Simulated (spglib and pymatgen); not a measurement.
Simulated powder pattern, Co Kα, λ = 1.79026 Å (kinematic, ideal powder, no thermal factors, no anomalous dispersion; the 14 strongest lines at most, above 1 %, up to 2θ = 90°):

```json
[
 {"2θ (°)": "31.04", "I/Imax (%)": "74"},
 {"2θ (°)": "34.46", "I/Imax (%)": "20"},
 {"2θ (°)": "37.26", "I/Imax (%)": "22"},
 {"2θ (°)": "43.18", "I/Imax (%)": "100"},
 {"2θ (°)": "45.83", "I/Imax (%)": "42"},
 {"2θ (°)": "49.29", "I/Imax (%)": "98"},
 {"2θ (°)": "51.66", "I/Imax (%)": "38"},
 {"2θ (°)": "56.09", "I/Imax (%)": "25"},
 {"2θ (°)": "64.52", "I/Imax (%)": "19"},
 {"2θ (°)": "71.89", "I/Imax (%)": "23"},
 {"2θ (°)": "88.26", "I/Imax (%)": "19"},
 {"2θ (°)": "88.74", "I/Imax (%)": "32"},
 {"2θ (°)": "89.53", "I/Imax (%)": "20"},
 {"2θ (°)": "89.60", "I/Imax (%)": "32"}
]
```

Task: To which candidate does the pattern belong?
A) MgBIr, P6₂22 (No. 180), a = b = 5.2760 Å, c = 9.4453 Å, α = β = 90.00°, γ = 120.00°
B) La6Mg23C, Fm-3m (No. 225), a = b = c = 14.5057 Å, α = β = γ = 90.00°
C) Mg(B6C)2, Imma (No. 74), a = 5.6043 Å, b = 9.8070 Å, c = 7.9181 Å, α = β = γ = 90.00°
D) Mg3B2Rh5, P4/mbm (No. 127), a = b = 9.4216 Å, c = 2.9363 Å, α = β = γ = 90.00°

Result: C, Mg(B6C)2, Imma (No. 74), a = 5.6043 Å, b = 9.8070 Å, c = 7.9181 Å, α = β = γ = 90.00°

Other candidates: Mg3B2Rh5, DFT-relaxed, Materials Project mp-1210641; MgBIr, DFT-relaxed, Materials Project mp-569048; La6Mg23C, DFT-relaxed, Materials Project mp-1192607.

Structure: Materials Project mp-568803, relaxed with DFT. Worked out with spglib and pymatgen to 0.01 Å.
